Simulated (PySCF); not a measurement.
Series CXY, Y = chloro, computed as singlets and as triplets. Isolated molecules, 0 K electronic values unless said otherwise. One relaxed conformer stands for each flexible species; it need not be the lowest. Strings in code marks are SMILES.

Calculation: PySCF with PBE0-D3(BJ)/def2-TZVP. 

| species | highest occupied spin orbital (eV) | dipole moment (D) |
|---|---|---|
| X = chloro, multiplicity 3 (`Cl[C]Cl` (excited triplet)) | -6.13 | 0.35 |
| X = silyl, multiplicity 3 (`[SiH3][C]Cl` (lower triplet)) | -6.50 | 0.47 |
| X = boryl, multiplicity 3 (`B[C]Cl` (excited triplet)) | -7.08 | – |
| X = ethynyl, multiplicity 3 (`C#C[C]Cl` (triplet; the order of the spin states depends on the level)) | -6.25 | 0.82 |
| X = AlH2, multiplicity 3 (`[AlH2][C]Cl` (lower triplet)) | -6.56 | – |
| X = H, multiplicity 3 (`[CH]Cl` (triplet; the order of the spin states depends on the level)) | -6.41 | 0.78 |
